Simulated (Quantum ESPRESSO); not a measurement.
Cs₂LiBiF₆, space group Fm-3m (No. 225):

```
CELL_PARAMETERS angstrom
      0.00000     4.54213     4.54213
      4.54213     0.00000     4.54213
      4.54213     4.54213     0.00000
ATOMIC_POSITIONS crystal
  Cs 0.75000 0.75000 0.75000
  Cs 0.25000 0.25000 0.25000
  Li 0.50000 0.50000 0.50000
  Bi 0.00000 0.00000 0.00000
  F  0.74695 0.25305 0.25305
  F  0.25305 0.74695 0.74695
  F  0.25305 0.74695 0.25305
  F  0.74695 0.25305 0.74695
  F  0.25305 0.25305 0.74695
  F  0.74695 0.74695 0.25305
```
The cell comes from the Materials Project (a computed structure). It is Cs2LiBiF6 in Fm-3m; whether this form has been observed was not checked. Stability against distortions was not tested.

```json
[
 {"site": "Cs", "Wyckoff letter": "c", "site symmetry": "-43m"},
 {"site": "Li", "Wyckoff letter": "b", "site symmetry": "m-3m"},
 {"site": "Bi", "Wyckoff letter": "a", "site symmetry": "m-3m"},
 {"site": "F", "Wyckoff letter": "e", "site symmetry": "4mm"}
]
```

Cores are frozen. Against all-electron runs on small test molecules, this scheme's |Vzz| missed by −6 to +4 % (−29 % in KF) on F.

### Question
Where does symmetry force the field gradient to vanish or to be axial, and what does PBE PAW (JTH datasets; density from pw.x of a modified build of Quantum ESPRESSO, gradients reconstructed from it by a script) give?

### Answer
```json
[
 {"site": "Cs", "by symmetry": "vanishes (cubic site)", "Vzz (a.u.)": "0", "η_Q": "–"},
 {"site": "Li", "by symmetry": "vanishes (cubic site)", "Vzz (a.u.)": "0", "η_Q": "–"},
 {"site": "Bi", "by symmetry": "vanishes (cubic site)", "Vzz (a.u.)": "0", "η_Q": "–"},
 {"site": "F", "by symmetry": "axial, η = 0 (an axis of order 3 or more)", "Vzz (a.u.)": "0.638", "η_Q": "0.00"}
]
```
